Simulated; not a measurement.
# Habitual settings against a tight run: Nb4C3 (P1, 7 atoms in the cell)

Self-consistent single point.

```yaml
crystal:
  lattice:
    - [1.57798, 0.91105, 10.28898]
    - [-1.57798, 0.91105, 10.28898]
    - [0.00000, -1.82209, 10.28898]
  atoms:
    - { symbol: Nb, position: [0.62163, 0.61005, 0.64437] }
    - { symbol: Nb, position: [0.34687, 0.37525, 0.39911] }
    - { symbol: Nb, position: [0.80204, 0.80077, 0.77411] }
    - { symbol: Nb, position: [0.19796, 0.19794, 0.22834] }
    - { symbol: C, position: [0.51378, 0.50845, 0.46543] }
    - { symbol: C, position: [0.00472, 0.00872, 0.99677] }
    - { symbol: C, position: [0.92797, 0.91379, 0.90683] }
```

Method: PBEsol, PAW files made with PBE (plane waves).

Base settings: basis.ecutwfc = 420 eV; kpoints.mp_grid.grid = 6 6 6; hamiltonian.xc = pbesol; hamiltonian.pseudopotentials = {kind: paw} (the program's default PAW files); scf.occupations.method = cold; scf.occupations.width = 0.136 eV.

Tight run (finer mesh or higher cutoff; not a proven limit): basis.ecutwfc: 420 eV → 590 eV; kpoints.mp_grid.grid: 6 6 6 → 9 9 9; scf.convergence.dr2_threshold: default (1e-07 eV) → 1e-09 eV. It gave Fermi level (on the code's own zero) 17.40 eV; pressure -7.33 GPa; largest force (vector length) 1.454 eV/Å.

Quick runs, as changes from the base:
- A: the base itself
- B: basis.ecutwfc: 420 eV → 210 eV; kpoints.mp_grid.grid: 6 6 6 → 8 8 8; scf.occupations.method: cold → gaussian; scf.convergence.dr2_threshold: default (1e-07 eV) → 0.0001 eV
- C: basis.ecutwfc: 420 eV → 210 eV; kpoints.mp_grid.grid: 6 6 6 → 2 2 2; scf.occupations.width: 0.136 eV → 0.2 eV; kpoints.mp_grid.shift: default → 0.5 0.5 0.5
- D: basis.ecutwfc: 420 eV → 250 eV; scf.occupations.method: cold → methfessel_paxton; scf.occupations.width: 0.136 eV → 0.2 eV; kpoints.mp_grid.shift: default → 0.5 0.5 0.5
- E: basis.ecutwfc: 420 eV → 295 eV; kpoints.mp_grid.grid: 6 6 6 → 4 4 4; hamiltonian.xc: pbesol → lda; scf.occupations.method: cold → methfessel_paxton; scf.occupations.width: 0.136 eV → 0.272 eV; scf.convergence.dr2_threshold: default (1e-07 eV) → 0.001 eV [LDA (PW92)]
- F: basis.ecutwfc: 420 eV → 335 eV; kpoints.mp_grid.grid: 6 6 6 → 2 2 2; scf.occupations.method: cold → gaussian

Energies are extrapolated to zero smearing width, which holds to low order in the width alone.

Dashes: time of C, D, E, F, under 30 s; energy of E, another energy zero.

† marks runs with another functional, U, potentials or spin treatment: their distance from the tight run is not a convergence error alone.

The count of work is k-points × plane waves × bands × iterations; it is no time. Core times come from one kind of shared machine and are given to one figure; runs under 30 s give none.

Pressures in the table are the program's without its Pulay estimate, at a fixed set of plane waves; the tight run's value above holds the estimate.

The starting cell comes from a database of computed structures (which also holds hypothetical and non-ambient phases and stackings), without a prior relaxation at this level. Its atoms were displaced at random from the sites of space group no. 160. Spin polarisation is off. In the base run, with a pressure of about -7 GPa the cell is away from its equilibrium volume at this level. In the base run, forces exceed 1 eV/Å. Without a gap this mesh is coarse (it stands for a supercell whose shortest vector is 19 Å).

```csv
run,energy less tight (meV/atom),pressure less tight (GPa),largest miss in a force vector (eV/Å),count of work / tight,core time / tight (rough)
A,3.6,-0.05,0.110,0.15,0.2
B,1143.7,-64.59,0.291,0.098,0.2
C,1288.5,-60.27,1.300,0.0022,–
D,350.2,-23.83,0.256,0.065,–
E†,–,-11.12,0.252,0.019,–
F,190.5,1.21,1.135,0.0078,–
```

Among the runs at the tight run's level, the energy misses run from 3.6 to 1288.5 meV/atom.

Keys are those of the program.
